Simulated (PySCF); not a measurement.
Gas-phase reaction: 3 InH + H + NH₂ + 2 (CH₃)₃N = 3 In(CH₃)₂NH₂

Method: PySCF energies plus ideal-gas RRHO corrections (1 bar). † marks an energy on the PBE0/def2-TZVP geometry and frequencies; other levels use their own. Open shells (unrestricted): H (multiplicity 2), NH₂ (multiplicity 2); the rest are closed-shell singlets. In: scalar-relativistic def2 core potential, no spin-orbit coupling. Methyl groups turn as free rotors in In(CH₃)₂NH₂. InH, In(CH₃)₂NH₂: computed as isolated molecules; such fragments, hydroxides, amides, oligomers or adducts are transient or little studied in the gas. The harmonic model lacks anharmonicity and excited electronic states, which grow with temperature; levels with a mode under 35 cm⁻¹ are left out. Internal rotation in (CH₃)₃N is treated as a harmonic vibration of one conformer, which makes the entropy rough. Soft modes under 120 cm⁻¹ make the harmonic entropy rough for In(CH₃)₂NH₂.

ΔH° and ΔS° at 298 K: BLYP/def2-TZVP† -659 kJ, -374 J/K; M06-2X/def2-TZVP† -787 kJ, -374 J/K; PBE/def2-SVP -638 kJ, -353 J/K; PBE/def2-TZVP† -731 kJ, -374 J/K; PBE0/def2-TZVP -734 kJ, -374 J/K; LDA/def2-TZVP† -859 kJ, -374 J/K.

**Question.** With the heat capacities included, give log10 K (1 bar) at 500, 600, 800, 1200, 2000 K from BLYP/def2-TZVP†, M06-2X/def2-TZVP†, PBE/def2-SVP, PBE/def2-TZVP†, PBE0/def2-TZVP, LDA/def2-TZVP†.

**Answer.** 
```csv
T (K),BLYP/def2-TZVP†,M06-2X/def2-TZVP†,PBE/def2-SVP,PBE/def2-TZVP†,PBE0/def2-TZVP,LDA/def2-TZVP†
500,49.5,62.9,48.5,57.0,57.3,70.4
600,38.2,49.3,37.5,44.4,44.7,55.6
800,24.1,32.5,23.9,28.8,29.0,37.2
1200,10.2,15.7,10.4,13.3,13.4,18.9
2000,-1.0,2.4,-0.3,0.9,1.0,4.3
```
